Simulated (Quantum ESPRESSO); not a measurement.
# 4H-SiC(11-20), H on both faces: a series in the number of layers, part 7 of 11

Aim: how the results for 4H-SiC(11-20), H on both faces change with the number of layers.

Quantum ESPRESSO 7.5; plane-wave DFT, PBE, GBRV ultrasoft pseudopotentials.

So far. Step 8 (Potential by pp.x, 2 layers): The slope in the vacuum is 0.100 eV/Å for an applied 0.10 V/Å, as it should be. Step 10 (Band structure, 2 layers): Along this path the valence top lies at Γ and the conduction bottom at Γ.

**11. Relaxing the ions, 3 layers**

System of this step: 4H-SiC(11-20), H on both faces, 3 layers. The cell holds 40 atoms: 16 H, 12 Si and 12 C. Its edges and angles: a = 5.358 Å, b = 10.127 Å, c = 21.485 Å, α = 90.0°, β = 90.0°, γ = 90.0°. Vacuum lies along c.

File m1.relax.in:

```
&control
  prefix = 'm1.relax'
  outdir = './out'
  pseudo_dir = './pseudo'
  nstep = 80
  forc_conv_thr = 0.0006
  calculation = 'relax'
/
&system
  ibrav = 0
  nat = 40
  ntyp = 3
  ecutwfc = 40
  ecutrho = 200
  occupations = 'smearing'
  smearing = 'fd'
  degauss = 0.002
/
&electrons
  conv_thr = 1e-08
  mixing_beta = 0.4
  electron_maxstep = 120
  mixing_mode = 'plain'
/
&ions
/
ATOMIC_SPECIES
  H   1.0080  h_pbe_v1.4.uspp.F.UPF
  Si  28.0850  si_pbe_v1.uspp.F.UPF
  C   12.0110  c_pbe_v1.2.uspp.F.UPF
CELL_PARAMETERS angstrom
  5.35750969300000 0.00000000000000 0.00000000000000
  0.00000000000000 10.12656324000000 0.00000000000000
  0.00000000000000 0.00000000000000 21.48517434695025
ATOMIC_POSITIONS crystal
  H   0.870749100900 0.951530912900 0.372176300815
  H   0.462584232400 0.201530912900 0.372176300815
  H   0.795917565700 0.451530912900 0.372176300808
  H   0.204082434300 0.701530912900 0.372176300808
  H   0.901523124500 0.224428828300 0.385469359385
  H   0.234856457900 0.474428828300 0.385469359379
  H   0.765143542100 0.724428828300 0.385469359379
  H   0.431810208800 0.974428828300 0.385469359385
  Si  0.000000000000 0.000000000000 0.428007146807
  Si  0.333333333300 0.250000000000 0.428007146807
  Si  0.666666666700 0.500000000000 0.428007146807
  Si  0.333333333300 0.750000000000 0.428007146807
  C   0.000000000000 0.187500000000 0.428007146807
  C   0.333333333300 0.437500000000 0.428007146807
  C   0.666666666700 0.687500000000 0.428007146807
  C   0.333333333300 0.937500000000 0.428007146807
  Si  0.500000000000 0.000000000000 0.499999999996
  Si  0.833333333300 0.250000000000 0.499999999996
  Si  0.166666666700 0.500000000000 0.499999999996
  Si  0.833333333300 0.750000000000 0.499999999996
  C   0.500000000000 0.187500000000 0.499999999996
  C   0.833333333300 0.437500000000 0.499999999996
  C   0.166666666700 0.687500000000 0.499999999996
  C   0.833333333300 0.937500000000 0.499999999996
  Si  0.000000000000 0.000000000000 0.571992853185
  Si  0.333333333300 0.250000000000 0.571992853185
  Si  0.666666666700 0.500000000000 0.571992853185
  Si  0.333333333300 0.750000000000 0.571992853185
  C   0.000000000000 0.187500000000 0.571992853185
  C   0.333333333300 0.437500000000 0.571992853185
  C   0.666666666700 0.687500000000 0.571992853185
  C   0.333333333300 0.937500000000 0.571992853185
  H   0.901523124500 0.224428828300 0.614530640608
  H   0.234856457900 0.474428828300 0.614530640613
  H   0.765143542100 0.724428828300 0.614530640613
  H   0.431810208800 0.974428828300 0.614530640608
  H   0.870749100900 0.951530912900 0.627823699177
  H   0.462584232400 0.201530912900 0.627823699177
  H   0.795917565700 0.451530912900 0.627823699185
  H   0.204082434300 0.701530912900 0.627823699185
K_POINTS automatic
  4 2 1 0 0 0
```

Started as:

```
$ OMP_NUM_THREADS=1 mpirun -n 4 pw.x -nk 1 -in m1.relax.in > m1.relax.out
```

The program printed:

```text
[banner, memory and clock lines left out]
Program PWSCF v.7.5 starts
[...]
Message from routine setup:
[...]
number of electrons       =       112.00
     number of Kohn-Sham states=           67
     kinetic-energy cutoff     =      40.0000  Ry
     charge density cutoff     =     200.0000  Ry
[...]
number of k points=     6  Fermi-Dirac smearing, width (Ry)=  0.0020
[...]
Dense  grid:   375629 G-vectors     FFT dimensions: (  45,  90, 192)
[...]
negative rho (up, down):  3.675E-03 0.000E+00
     Starting wfcs are  112 randomized atomic wfcs
[...]
negative rho (up, down):  3.229E-03 0.000E+00
[...]
estimated scf accuracy    <       6.32769722 Ry
[...]
negative rho (up, down):  3.589E-03 0.000E+00
[...]
estimated scf accuracy    <       0.43501176 Ry
[...]
negative rho (up, down):  4.119E-03 0.000E+00
[...]
estimated scf accuracy    <       0.11285926 Ry
[...]
negative rho (up, down):  4.406E-03 0.000E+00
[...]
estimated scf accuracy    <       0.00579478 Ry
[...]
negative rho (up, down):  4.516E-03 0.000E+00
[...]
estimated scf accuracy    <       0.00060038 Ry
[...]
negative rho (up, down):  4.579E-03 0.000E+00
[...]
estimated scf accuracy    <       0.00010590 Ry
[...]
negative rho (up, down):  4.618E-03 0.000E+00
[...]
estimated scf accuracy    <       0.00001312 Ry
[...]
negative rho (up, down):  4.642E-03 0.000E+00
[...]
estimated scf accuracy    <       0.00000351 Ry
[...]
negative rho (up, down):  4.656E-03 0.000E+00
[...]
estimated scf accuracy    <       0.00000205 Ry
[...]
negative rho (up, down):  4.665E-03 0.000E+00
[...]
estimated scf accuracy    <       0.00000003 Ry
[...]
negative rho (up, down):  4.670E-03 0.000E+00
[...]
estimated scf accuracy    <       0.00000002 Ry
[...]
negative rho (up, down):  4.673E-03 0.000E+00
[...]
estimated scf accuracy    <       0.00000003 Ry
[...]
negative rho (up, down):  4.677E-03 0.000E+00
[...]
the Fermi energy is    -1.1144 ev
!    total energy              =    -272.07621752 Ry
     estimated scf accuracy    <          1.9E-10 Ry
     smearing contrib. (-TS)   =      -0.00000000 Ry
     internal energy E=F+TS    =    -272.07621752 Ry
[...]
one-electron contribution =   -2997.96695573 Ry
     hartree contribution      =    1524.56101501 Ry
     xc contribution           =    -108.03241851 Ry
     ewald contribution        =    1309.36214170 Ry
     convergence has been achieved in  13 iterations
     negative rho (up, down):  4.677E-03 0.000E+00
[...]
Total force =     0.126893     Total SCF correction =     0.000015
[...]
negative rho (up, down):  4.717E-03 0.000E+00
[...]
negative rho (up, down):  4.669E-03 0.000E+00
[...]
estimated scf accuracy    <       0.00173748 Ry
[...]
negative rho (up, down):  4.650E-03 0.000E+00
[...]
estimated scf accuracy    <       0.00030511 Ry
[...]
negative rho (up, down):  4.638E-03 0.000E+00
[...]
estimated scf accuracy    <       0.00006941 Ry
[...]
negative rho (up, down):  4.634E-03 0.000E+00
[...]
estimated scf accuracy    <       0.00000652 Ry
[...]
negative rho (up, down):  4.634E-03 0.000E+00
[...]
estimated scf accuracy    <       0.00000056 Ry
[...]
negative rho (up, down):  4.633E-03 0.000E+00
[...]
estimated scf accuracy    <       0.00000011 Ry
[...]
negative rho (up, down):  4.633E-03 0.000E+00
[...]
estimated scf accuracy    <       0.00000007 Ry
[...]
negative rho (up, down):  4.632E-03 0.000E+00
[...]
the Fermi energy is    -1.1804 ev
!    total energy              =    -272.08591268 Ry
     estimated scf accuracy    <          1.7E-09 Ry
     smearing contrib. (-TS)   =      -0.00000000 Ry
     internal energy E=F+TS    =    -272.08591268 Ry
[...]
one-electron contribution =   -3001.17712446 Ry
     hartree contribution      =    1525.91437108 Ry
     xc contribution           =    -108.04922160 Ry
     ewald contribution        =    1311.22606231 Ry
     convergence has been achieved in   8 iterations
     negative rho (up, down):  4.632E-03 0.000E+00
[...]
Total force =     0.048899     Total SCF correction =     0.000064
[...]
negative rho (up, down):  4.670E-03 0.000E+00
[...]
negative rho (up, down):  4.643E-03 0.000E+00
[...]
estimated scf accuracy    <       0.00064587 Ry
[...]
negative rho (up, down):  4.629E-03 0.000E+00
[...]
estimated scf accuracy    <       0.00006431 Ry
[...]
negative rho (up, down):  4.623E-03 0.000E+00
[...]
estimated scf accuracy    <       0.00001425 Ry
[...]
negative rho (up, down):  4.622E-03 0.000E+00
[...]
estimated scf accuracy    <       0.00000136 Ry
[...]
negative rho (up, down):  4.621E-03 0.000E+00
[...]
estimated scf accuracy    <       0.00000018 Ry
[...]
negative rho (up, down):  4.621E-03 0.000E+00
[...]
estimated scf accuracy    <       0.00000001 Ry
[...]
negative rho (up, down):  4.620E-03 0.000E+00
[...]
estimated scf accuracy    <          5.1E-09 Ry
[...]
negative rho (up, down):  4.620E-03 0.000E+00
[...]
the Fermi energy is    -1.1768 ev
!    total energy              =    -272.08863357 Ry
     estimated scf accuracy    <          4.4E-10 Ry
     smearing contrib. (-TS)   =      -0.00000000 Ry
     internal energy E=F+TS    =    -272.08863357 Ry
[...]
one-electron contribution =   -3004.28463544 Ry
     hartree contribution      =    1527.43882425 Ry
     xc contribution           =    -108.07229595 Ry
     ewald contribution        =    1312.82947357 Ry
     convergence has been achieved in   8 iterations
     negative rho (up, down):  4.620E-03 0.000E+00
[...]
Total force =     0.037013     Total SCF correction =     0.000020
[...]
negative rho (up, down):  4.653E-03 0.000E+00
[...]
negative rho (up, down):  4.631E-03 0.000E+00
[...]
estimated scf accuracy    <       0.00066263 Ry
[...]
negative rho (up, down):  4.620E-03 0.000E+00
[...]
estimated scf accuracy    <       0.00005525 Ry
[...]
negative rho (up, down):  4.615E-03 0.000E+00
[...]
estimated scf accuracy    <       0.00001307 Ry
[...]
negative rho (up, down):  4.614E-03 0.000E+00
[...]
estimated scf accuracy    <       0.00000172 Ry
[...]
negative rho (up, down):  4.614E-03 0.000E+00
[...]
estimated scf accuracy    <       0.00000017 Ry
[...]
negative rho (up, down):  4.613E-03 0.000E+00
[...]
estimated scf accuracy    <       0.00000001 Ry
[...]
negative rho (up, down):  4.613E-03 0.000E+00
[...]
estimated scf accuracy    <          2.9E-09 Ry
[...]
negative rho (up, down):  4.613E-03 0.000E+00
[...]
the Fermi energy is    -1.1723 ev
!    total energy              =    -272.09049433 Ry
     estimated scf accuracy    <          5.9E-10 Ry
     smearing contrib. (-TS)   =      -0.00000000 Ry
     internal energy E=F+TS    =    -272.09049433 Ry
[...]
one-electron contribution =   -3007.56146348 Ry
     hartree contribution      =    1529.09433587 Ry
     xc contribution           =    -108.10783507 Ry
     ewald contribution        =    1314.48446835 Ry
     convergence has been achieved in   8 iterations
     negative rho (up, down):  4.613E-03 0.000E+00
[...]
Total force =     0.028693     Total SCF correction =     0.000041
[...]
negative rho (up, down):  4.665E-03 0.000E+00
[...]
negative rho (up, down):  4.630E-03 0.000E+00
[...]
estimated scf accuracy    <       0.00130581 Ry
[...]
negative rho (up, down):  4.615E-03 0.000E+00
[...]
estimated scf accuracy    <       0.00011480 Ry
[...]
negative rho (up, down):  4.609E-03 0.000E+00
[...]
estimated scf accuracy    <       0.00002480 Ry
[...]
negative rho (up, down):  4.607E-03 0.000E+00
[...]
estimated scf accuracy    <       0.00000339 Ry
[...]
negative rho (up, down):  4.607E-03 0.000E+00
[...]
estimated scf accuracy    <       0.00000033 Ry
[...]
negative rho (up, down):  4.607E-03 0.000E+00
[...]
estimated scf accuracy    <       0.00000003 Ry
[...]
negative rho (up, down):  4.607E-03 0.000E+00
[...]
estimated scf accuracy    <          3.9E-09 Ry
[...]
negative rho (up, down):  4.607E-03 0.000E+00
[...]
estimated scf accuracy    <          1.8E-09 Ry
[...]
negative rho (up, down):  4.607E-03 0.000E+00
[...]
the Fermi energy is    -1.1721 ev
!    total energy              =    -272.09182102 Ry
     estimated scf accuracy    <          2.4E-10 Ry
     smearing contrib. (-TS)   =      -0.00000000 Ry
     internal energy E=F+TS    =    -272.09182102 Ry
[...]
one-electron contribution =   -3012.56617583 Ry
     hartree contribution      =    1531.64735481 Ry
     xc contribution           =    -108.15770756 Ry
     ewald contribution        =    1316.98470756 Ry
     convergence has been achieved in   9 iterations
     negative rho (up, down):  4.607E-03 0.000E+00
[...]
Total force =     0.018762     Total SCF correction =     0.000030
[...]
negative rho (up, down):  4.610E-03 0.000E+00
[...]
negative rho (up, down):  4.608E-03 0.000E+00
[...]
estimated scf accuracy    <       0.00011695 Ry
[...]
negative rho (up, down):  4.607E-03 0.000E+00
[...]
estimated scf accuracy    <       0.00001412 Ry
[...]
negative rho (up, down):  4.606E-03 0.000E+00
[...]
estimated scf accuracy    <       0.00000342 Ry
[...]
negative rho (up, down):  4.606E-03 0.000E+00
[...]
estimated scf accuracy    <       0.00000034 Ry
[...]
negative rho (up, down):  4.607E-03 0.000E+00
[...]
estimated scf accuracy    <       0.00000005 Ry
[...]
negative rho (up, down):  4.607E-03 0.000E+00
[...]
estimated scf accuracy    <          2.2E-09 Ry
[...]
negative rho (up, down):  4.607E-03 0.000E+00
[...]
the Fermi energy is    -1.1729 ev
!    total energy              =    -272.09217767 Ry
     estimated scf accuracy    <          3.6E-10 Ry
     smearing contrib. (-TS)   =      -0.00000000 Ry
     internal energy E=F+TS    =    -272.09217767 Ry
[...]
one-electron contribution =   -3014.44842998 Ry
     hartree contribution      =    1532.60324640 Ry
     xc contribution           =    -108.17862828 Ry
     ewald contribution        =    1317.93163419 Ry
     convergence has been achieved in   7 iterations
     negative rho (up, down):  4.607E-03 0.000E+00
[...]
Total force =     0.015190     Total SCF correction =     0.000011
[...]
negative rho (up, down):  4.605E-03 0.000E+00
[...]
negative rho (up, down):  4.605E-03 0.000E+00
[...]
estimated scf accuracy    <       0.00011939 Ry
[...]
negative rho (up, down):  4.605E-03 0.000E+00
[...]
estimated scf accuracy    <       0.00001872 Ry
[...]
negative rho (up, down):  4.605E-03 0.000E+00
[...]
estimated scf accuracy    <       0.00000349 Ry
[...]
negative rho (up, down):  4.605E-03 0.000E+00
[...]
estimated scf accuracy    <       0.00000029 Ry
[...]
negative rho (up, down):  4.606E-03 0.000E+00
[...]
estimated scf accuracy    <       0.00000005 Ry
[...]
negative rho (up, down):  4.606E-03 0.000E+00
[...]
estimated scf accuracy    <          2.3E-09 Ry
[...]
negative rho (up, down):  4
[...]
estimated scf accuracy    <       0.00000015 Ry
[...]
negative rho (up, down):  4.596E-03 0.000E+00
[...]
estimated scf accuracy    <       0.00000002 Ry
[...]
negative rho (up, down):  4.596E-03 0.000E+00
[...]
estimated scf accuracy    <          1.1E-09 Ry
[...]
negative rho (up, down):  4.597E-03 0.000E+00
[...]
estimated scf accuracy    <          2.4E-10 Ry
[...]
negative rho (up, down):  4.597E-03 0.000E+00
[...]
the Fermi energy is    -1.1777 ev
!    total energy              =    -272.09324679 Ry
     estimated scf accuracy    <          9.5E-11 Ry
     smearing contrib. (-TS)   =      -0.00000000 Ry
     internal energy E=F+TS    =    -272.09324679 Ry
[...]
one-electron contribution =   -3021.31861633 Ry
     hartree contribution      =    1535.99508272 Ry
     xc contribution           =    -108.26071666 Ry
     ewald contribution        =    1321.49100348 Ry
     convergence has been achieved in   8 iterations
     negative rho (up, down):  4.597E-03 0.000E+00
[...]
Total force =     0.006684     Total SCF correction =     0.000014
[...]
negative rho (up, down):  4.590E-03 0.000E+00
[...]
negative rho (up, down):  4.592E-03 0.000E+00
[...]
estimated scf accuracy    <       0.00003840 Ry
[...]
negative rho (up, down):  4.593E-03 0.000E+00
[...]
estimated scf accuracy    <       0.00000572 Ry
[...]
negative rho (up, down):  4.594E-03 0.000E+00
[...]
estimated scf accuracy    <       0.00000115 Ry
[...]
negative rho (up, down):  4.594E-03 0.000E+00
[...]
estimated scf accuracy    <       0.00000013 Ry
[...]
negative rho (up, down):  4.594E-03 0.000E+00
[...]
estimated scf accuracy    <       0.00000002 Ry
[...]
negative rho (up, down):  4.595E-03 0.000E+00
[...]
estimated scf accuracy    <          1.7E-09 Ry
[...]
negative rho (up, down):  4.595E-03 0.000E+00
[...]
estimated scf accuracy    <          3.7E-10 Ry
[...]
negative rho (up, down):  4.595E-03 0.000E+00
[...]
estimated scf accuracy    <          1.2E-10 Ry
[...]
negative rho (up, down):  4.595E-03 0.000E+00
[...]
```

It took 51 min on 4 MPI ranks of Arm Neoverse N1, shared host; peak memory 2 GiB.

The steps of the relaxation:

| step | energy less that of the first step (eV) | largest force (eV/Å) |
| --- | --- | --- |
| 1 | 0.0000 | 0.8985 |
| 2 | -0.1319 | 0.3247 |
| 3 | -0.1689 | 0.2345 |
| 4 | -0.1942 | 0.1565 |
| 5 | -0.2123 | 0.1197 |
| 6 | -0.2171 | 0.1040 |
| 7 | -0.2222 | 0.0868 |
| 8 | -0.2273 | 0.0800 |
| 9 | -0.2304 | 0.0593 |
| 10 | -0.2317 | 0.0348 |
| 11 | -0.2326 | 0.0343 |
| 12 | -0.2333 | 0.0416 |
| 13 | -0.2339 | 0.0382 |
| 14 | -0.2345 | 0.0288 |
| 15 | -0.2346 | 0.0212 |
| 16 | -0.2347 | 0.0103 |

The atoms that moved most (Å):

| atom | dx | dy | dz | length |
| --- | --- | --- | --- | --- |
| H6 | 0.036 | -0.045 | 0.032 | 0.066 |
| H34 | 0.036 | -0.045 | -0.032 | 0.066 |
| H8 | -0.036 | -0.045 | 0.032 | 0.066 |
| H36 | -0.036 | -0.045 | -0.032 | 0.066 |
| H7 | -0.032 | -0.012 | 0.037 | 0.050 |
| H35 | -0.032 | -0.012 | -0.037 | 0.050 |
| H5 | 0.032 | -0.012 | 0.037 | 0.050 |
| H33 | 0.032 | -0.012 | -0.037 | 0.050 |

Final coordinates:

```cif
data_structure
_symmetry_space_group_name_H-M 'P 1'
_symmetry_Int_Tables_number 1
_cell_length_a 5.3575
_cell_length_b 10.1266
_cell_length_c 21.4852
_cell_angle_alpha 90.000
_cell_angle_beta 90.000
_cell_angle_gamma 90.000
_cell_volume 1165.64
loop_
_atom_site_label
_atom_site_type_symbol
_atom_site_fract_x
_atom_site_fract_y
_atom_site_fract_z
_atom_site_occupancy
H1 H 0.87301 0.95479 0.37068 1
H2 H 0.46077 0.20422 0.37067 1
H3 H 0.79366 0.45479 0.37068 1
H4 H 0.20589 0.70422 0.37067 1
H5 H 0.90749 0.22323 0.38718 1
H6 H 0.24162 0.47002 0.38697 1
H7 H 0.75917 0.72323 0.38718 1
H8 H 0.42504 0.97002 0.38697 1
Si9 Si 0.00200 0.00117 0.42877 1
Si10 Si 0.33172 0.25066 0.42885 1
Si11 Si 0.66466 0.50117 0.42877 1
Si12 Si 0.33495 0.75066 0.42885 1
C13 C 0.00303 0.18709 0.42948 1
C14 C 0.33715 0.43564 0.42970 1
C15 C 0.66363 0.68709 0.42948 1
C16 C 0.32952 0.93564 0.42970 1
Si17 Si 0.50251 0.00013 0.50000 1
Si18 Si 0.83167 0.25062 0.50000 1
Si19 Si 0.16415 0.50013 0.50000 1
Si20 Si 0.83500 0.75062 0.50000 1
C21 C 0.50077 0.18740 0.50000 1
C22 C 0.83275 0.43705 0.50000 1
C23 C 0.16590 0.68740 0.50000 1
C24 C 0.83391 0.93705 0.50000 1
Si25 Si 0.00200 0.00117 0.57123 1
Si26 Si 0.33172 0.25066 0.57115 1
Si27 Si 0.66466 0.50117 0.57123 1
Si28 Si 0.33495 0.75066 0.57115 1
C29 C 0.00303 0.18709 0.57052 1
C30 C 0.33715 0.43564 0.57030 1
C31 C 0.66363 0.68709 0.57052 1
C32 C 0.32952 0.93564 0.57030 1
H33 H 0.90749 0.22323 0.61282 1
H34 H 0.24162 0.47002 0.61303 1
H35 H 0.75917 0.72323 0.61282 1
H36 H 0.42504 0.97002 0.61303 1
H37 H 0.87301 0.95479 0.62932 1
H38 H 0.46077 0.20422 0.62933 1
H39 H 0.79366 0.45479 0.62932 1
H40 H 0.20589 0.70422 0.62933 1
```

The relaxation lowers the energy by 6 meV an atom.

Numbers from this step:

```
free energy  : -3702.0203 eV
Fermi energy : -1.177 eV
```

(Part 7 of 11 ends here.)

[Logs are printed without paths, hosts, clocks, repeated set-up lines and the standing remarks that a program may print on its own settings, such as how far it seeks lower states.]

[Hosts, paths, dates, database ids (printed as entryN), source tags and the programs' standing remarks are cut or masked in the printed files.]

[Maps of the electrostatic potential energy from the unnamed code leave out the sawtooth potential of an applied field or a dipole correction, so their vacuum need not be flat; planar profiles and work functions include it.]
